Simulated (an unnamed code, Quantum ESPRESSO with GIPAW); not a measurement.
# Working through the 35Cl shielding tensor of GaHCl2

A GIPAW calculation (PBEsol, plane-wave PAW, Quantum ESPRESSO with GIPAW in a patched development version; no macroscopic shape term) gives this shielding tensor, in ppm and Cartesian axes, for one Cl site of GaHCl2 (atom 9; bound to Ga; site symmetry 1):

```
    852.93      -48.40      -23.55
    -40.83      714.39      -30.54
    -16.74      -32.92      707.87
```

The cell is the C2/c form of a database entry, atoms relaxed, static and at 0 K.

Reference lines, from the same functional and files: 35Cl: δ = (909.6 − σ) / 1.084, zero at aqueous Cl-, fitted to 5 measured values, from AlCl3, CuCl, KCl, LiCl and NaCl, with a scatter of 4.3 ppm r.m.s., with σ taken with the shape term of a sphere (4.6 ppm here). Kinds of site that fitted badly were split off after the misses were seen, so the scatter is that of the points kept.

**Task.** Find the isotropic shielding, the principal values, span and skew, and the reduced anisotropy and asymmetry, and turn them into shifts.

1. The isotropic value is a third of the trace: (852.93 + 714.39 + 707.87) / 3 = 758.4 ppm.

2. Line positions depend to first order on the symmetric part alone, (σ + σᵀ)/2. The antisymmetric part, at most 3.8 ppm here, drops out. Less the isotropic value, the symmetric part is

```
     94.53      -44.61      -20.14
    -44.61      -44.01      -31.73
    -20.14      -31.73      -50.53
```

3. For this traceless matrix D, let p = tr(D²)/6 = 3372 and q = det(D)/2 = 88208. With φ = arccos(q / p^(3/2)) / 3 = 21.08°, the eigenvalues are 2√p cos(φ + 120°·m): 108.4, -18.0 and -90.4. So σ11 = 668.0, σ22 = 740.4 and σ33 = 866.8 ppm.

4. Span Ω = σ33 − σ11 = 198.7 ppm. Skew κ = 3(σ_iso − σ22)/Ω = 0.27.

5. In the Haeberlen order, zz is the value farthest from σ_iso (866.8), yy the nearest (740.4). The reduced anisotropy is σ_zz − σ_iso = 108.4 ppm and η = (σ_yy − σ_xx)/(σ_zz − σ_iso) = 0.67.

6. On the shift scale δ = (909.6 − σ − 4.6) / 1.084: δ_iso = 135.2 ppm, δ11 = 218.6, δ22 = 151.9, δ33 = 35.2 ppm. From the shielding alone, a static powder pattern of a rigid site has its edges at δ11 and δ33 and its peak at δ22; the quadrupolar coupling of this nucleus reshapes it and can swamp it. The line's scatter, 4.3 ppm, is the least error to expect on δ_iso. The slope was fitted to isotropic values, so its use on principal values is an assumption. The sphere's term is a rough estimate taken as isotropic; its anisotropy can move the principal values by a few ppm, most in hexagonal and trigonal cells, where this build's susceptibility is unreliable.

Measured cost of this study's runs, whether or not they are used above (PBEsol, GaHCl2, 16 atoms), on shared hosts:

| program | run | k-mesh | cutoff | hardware | wall time |
| --- | --- | --- | --- | --- | --- |
| unnamed code | SCF and fields at the nuclei | 3×3×2 | 420 eV | 4 threads of Arm Neoverse V1 | 5 s |

Each time is that of one step. Some steps read the files of earlier runs, which need not all be listed here.

[Banner, clock, file and message-heading lines were taken out of the pw.x and gipaw.x logs.]

[Logs are printed without paths, hosts, clocks, repeated set-up lines and the standing remarks that a program may print on its own settings, such as how far it seeks lower states.]

[Hosts, paths, dates, database ids (printed as entryN), source tags and the programs' standing remarks are cut or masked in the printed files.]

[This study's Quantum ESPRESSO runs used a patched development version (8.0dev).]
